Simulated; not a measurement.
The volume per atom in a series of structures.

Cell A: LaWN3 (R3c), 10 atoms in the cell; this is a cell whose start was taken from, or built on, an entry of a structure database, and that this text hasn't matched to a measured one; spin state with PBE: run without spin, k-point mesh 8×8×8 on the run's own vectors.
```
CELL_PARAMETERS angstrom
      2.85113     1.64610     4.64911
     -2.85113     1.64610     4.64911
      0.00000    -3.29220     4.64911
ATOMIC_POSITIONS crystal
  La 0.53527 0.53527 0.53527
  La 0.03527 0.03527 0.03527
  W  0.78430 0.78430 0.78430
  W  0.28430 0.28430 0.28430
  N  0.10509 0.55523 0.00179
  N  0.00179 0.10509 0.55523
  N  0.55523 0.00179 0.10509
  N  0.60509 0.50179 0.05523
  N  0.50179 0.05523 0.60509
  N  0.05523 0.60509 0.50179
```

Cell B: LaWN3 (P2₁/m), 10 atoms in the cell; this is a cell whose start was taken from, or built on, an entry of a structure database, and that this text hasn't matched to a measured one; spin state with PBE: run without spin, k-point mesh 10×6×6 on the run's own vectors.
```
LaWN3
1.0
    0.00000    -3.88478     0.00000
   -5.86195     0.00000     0.00445
    2.65574     0.00000    -7.56049
La W N
2 2 6
Cartesian
 -2.26827  -2.91358  -6.14821
 -0.93794  -0.97119  -1.40783
 -4.14694  -2.91358  -2.50490
  0.94074  -0.97119  -5.05114
 -5.26475  -2.91358  -1.01163
  2.05855  -0.97119  -6.54441
  1.46479  -2.91358  -4.60676
 -4.67100  -0.97119  -2.94928
 -2.42618  -2.91358  -1.97521
 -0.78002  -0.97119  -5.58083
```

Cell C: LaWN3 (Amm2), 10 atoms in the cell; this is a cell whose start was taken from, or built on, an entry of a structure database, and that this text hasn't matched to a measured one; metallic (partly filled levels) with PBE; spin state with PBE: run without spin, k-point mesh 8×6×6 on the run's own vectors.
```xyz
10
Lattice="-3.9586 0.0000 0.0000 0.0000 3.9298 4.3030 0.0000 3.9298 -4.3030" Properties=species:S:1:pos:R:3 pbc="T T T"
La    -1.9793     3.9298     1.0715
La    -1.9793     3.9298    -3.3981
W      0.0000     5.8408    -1.2825
W      0.0000     2.0187    -1.2825
N      0.0000     3.9298    -1.9309
N      0.0000     3.9298     2.9325
N      0.0000     2.2427     0.5172
N      0.0000     5.6168     0.5172
N     -1.9793     5.8607    -1.6556
N     -1.9793     1.9988    -1.6556
```

Plane-wave PAW calculations with the program, its default PAW set. Each column's cells are at rest at that level. Cells are local rest points, mostly with their start's symmetry. The d electrons get no Hubbard U. The meshes named are those of the closing points.

Values (Å³):

| cell | PBE |
|---|---|
| A | 13.09 |
| B | 17.21 |
| C | 13.39 |

With PBE the value is lowest for A and highest for B.
